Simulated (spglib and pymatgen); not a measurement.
**LuCd3: one structure**

Space group Cmcm (No. 63); a = 7.150 Å, b = 10.516 Å, c = 4.774 Å, α = β = γ = 90.00°

```tsv
atom	site	symmetry	x	y	z
Lu	4c	m2m	0.0000	0.3715	0.2500
Cd	4c	m2m	0.0000	0.1789	0.7500
Cd	8g	..m	0.2140	0.0972	0.2500
```

Compute the powder pattern for Cu Kα radiation (λ = 1.54184 Å).

Simulated powder pattern, Cu Kα, λ = 1.54184 Å (kinematic, ideal powder, no thermal factors, no anomalous dispersion; the 30 strongest lines at most, above 1 %, up to 2θ = 90°):

| 2θ (°) | d (Å) | I/Imax (%) | hkl |
|---|---|---|---|
| 23.96 | 3.714 | 3.5 | (111) |
| 30.23 | 2.956 | 8.4 | (220) |
| 34.10 | 2.629 | 19 | (040) |
| 34.12 | 2.628 | 20 | (131) |
| 35.72 | 2.513 | 100 | (221) |
| 37.68 | 2.387 | 28 | (002) |
| 38.74 | 2.324 | 6.9 | (310) |
| 39.12 | 2.303 | 14 | (041) |
| 44.93 | 2.018 | 2.8 | (150) |
| 49.05 | 1.857 | 4.2 | (222) |
| 51.10 | 1.787 | 7.9 | (400) |
| 51.73 | 1.767 | 12 | (042) |
| 55.15 | 1.665 | 4.9 | (312) |
| 58.53 | 1.577 | 6.5 | (350) |
| 58.67 | 1.574 | 5.0 | (260) |
| 60.04 | 1.541 | 2.4 | (152) |
| 62.10 | 1.495 | 5.0 | (261) |
| 62.87 | 1.478 | 4.3 | (440) |
| 65.21 | 1.431 | 7.5 | (402) |
| 65.75 | 1.420 | 2.9 | (133) |
| 66.18 | 1.412 | 3.5 | (441) |
| 66.55 | 1.405 | 5.3 | (171) |
| 66.75 | 1.401 | 16 | (223) |
| 68.98 | 1.361 | 2.4 | (043) |
| 71.74 | 1.316 | 7.0 | (352) |
| 71.85 | 1.314 | 5.3 | (262) |
| 74.35 | 1.276 | 6.3 | (531) |
| 75.68 | 1.257 | 5.0 | (442) |
| 80.46 | 1.194 | 3.0 | (004) |
| 86.12 | 1.129 | 3.7 | (621) |

The structure is the DFT-relaxed one (GGA, GGA+U or r2SCAN) of Materials Project entry mp-11306. By spglib and pymatgen, symprec 0.01 Å.
